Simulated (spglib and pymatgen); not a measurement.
Space group Pnma (No. 62); a = 5.921 Å, b = 7.812 Å, c = 5.440 Å, α = β = γ = 90.00°

```json
[
 {"atom": "Bi", "site": "4c", "symmetry": ".m.", "x": "0.0667", "y": "0.2500", "z": "0.9826"},
 {"atom": "Rh", "site": "4b", "symmetry": "-1", "x": "0.0000", "y": "0.0000", "z": "0.5000"},
 {"atom": "O", "site": "8d", "symmetry": "1", "x": "0.1874", "y": "0.5467", "z": "0.1743"},
 {"atom": "O", "site": "4c", "symmetry": ".m.", "x": "0.4539", "y": "0.2500", "z": "0.1206"}
]
```

The cell is strained by +3 % along [110]; perpendicular directions and fractional coordinates are kept.

Question: Which space group has the crystal after this change?

Answer: Monoclinic, point group 2/m (order 4, from 8), Pearson symbol mP20. Geometry alone; nothing is said of energy. Sites in one of the equivalent settings:

Space group P2₁/c (No. 14); a = 7.9619 Å, b = 5.4401 Å, c = 5.9867 Å, α = γ = 90.00°, β = 91.63°

| atom | site | symmetry | x | y | z |
|---|---|---|---|---|---|
| Bi | 4e | 1 | 0.2500 | 0.4826 | 0.4333 |
| Rh | 2d | -1 | 0.5000 | 0.0000 | 0.5000 |
| Rh | 2c | -1 | 0.0000 | 0.0000 | 0.5000 |
| O | 4e | 1 | 0.0467 | 0.1743 | 0.1874 |
| O | 4e | 1 | 0.4533 | 0.1743 | 0.1874 |
| O | 4e | 1 | 0.2500 | 0.6206 | 0.0461 |

The structure is the DFT-relaxed one (GGA, GGA+U or r2SCAN) of Materials Project entry mp-573119. Analysis: spglib and pymatgen, 0.01 Å.
